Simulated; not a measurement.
Consider the reaction energy. Reaction: SrMoO3 (cubic perovskite) + 1/2 O2 (gas) → SrMoO4 (I4₁/a). A negative value means that the right-hand side lies lower.

SrMoO4 (I4₁/a), 12 atoms in the cell; spin state with PBE: run without spin, k-point mesh 8×8×8 on the run's own vectors.
```cif
data_Mo4O16Sr4
_chemical_formula_sum 'Sr4 Mo4 O16'
_space_group_name_H-M_alt 'I41/a :1'
_space_group_IT_number 88
_space_group_name_Hall 'I 4bw -1bw'
_cell_length_a 5.46207
_cell_length_b 5.46207
_cell_length_c 12.18914
_cell_angle_alpha 90.000
_cell_angle_beta 90.000
_cell_angle_gamma 90.000
loop_
_space_group_symop_operation_xyz
  'x, y, z'
  '-y, x+1/2, z+1/4'
  '-x+1/2, -y+1/2, z+1/2'
  'y+1/2, -x, z+3/4'
  '-x, -y+1/2, -z+1/4'
  'y, -x, -z'
  'x+1/2, y, -z+3/4'
  '-y+1/2, x+1/2, -z+1/2'
  'x+1/2, y+1/2, z+1/2'
  '-y+1/2, x, z+3/4'
  '-x, -y, z'
  'y, -x+1/2, z+1/4'
  '-x+1/2, -y, -z+3/4'
  'y+1/2, -x+1/2, -z+1/2'
  'x, y+1/2, -z+1/4'
  '-y, x, -z'
loop_
_atom_site_label
_atom_site_type_symbol
_atom_site_symmetry_multiplicity
_atom_site_Wyckoff_symbol
_atom_site_fract_x
_atom_site_fract_y
_atom_site_fract_z
_atom_site_occupancy
Sr1 Sr 4 a 0.00000 0.00000 0.00000 1
Mo1 Mo 4 b 0.00000 0.00000 0.50000 1
O1 O 16 f 0.26220 0.13380 0.16951 1
```
(The calculation used a cell of 12 atoms; values per cell refer to that cell.)

SrMoO3 (cubic perovskite, Pm-3m), 5 atoms in the cell; spin state with PBE: run without spin, k-point mesh 8×8×8 on the run's own vectors.
Space group Pm-3m (No. 221); a = b = c = 3.9955 Å, α = β = γ = 90.00°

| atom | site | symmetry | x | y | z |
|---|---|---|---|---|---|
| Sr | 1b | m-3m | 0.5000 | 0.5000 | 0.5000 |
| Mo | 1a | m-3m | 0.0000 | 0.0000 | 0.0000 |
| O | 3d | 4/mm.m | 0.0000 | 0.0000 | 0.5000 |

An isolated O2 molecule (triplet) in a box of 11 × 11 × 13 Å.

Computed with an electronic-structure code (plane waves, PAW), the program's default PAW set, cutoff 420 eV. The structures are at rest with PBE; other levels are single points on them. Neutral cells; Fermi-Dirac smearing of at most 0.05 eV in the solids, energies taken to zero width. The lattices are those relaxed with PBE, so at other levels the solids can be strained. The PAW files were made for PBE and serve at the other functionals too. Space groups of crystals are read within 0.01 Å. Nuclei at rest; no vibrational terms. Cells are local rest points, mostly with their start's symmetry. No Hubbard U is applied.

**Question.** Estimate the value that PBEsol returns for this input.

**Answer.** -3.11 eV, for SrMoO3 (cubic perovskite) + 1/2 O2 (gas) → SrMoO4 (I4₁/a).

The program is an electronic-structure code.
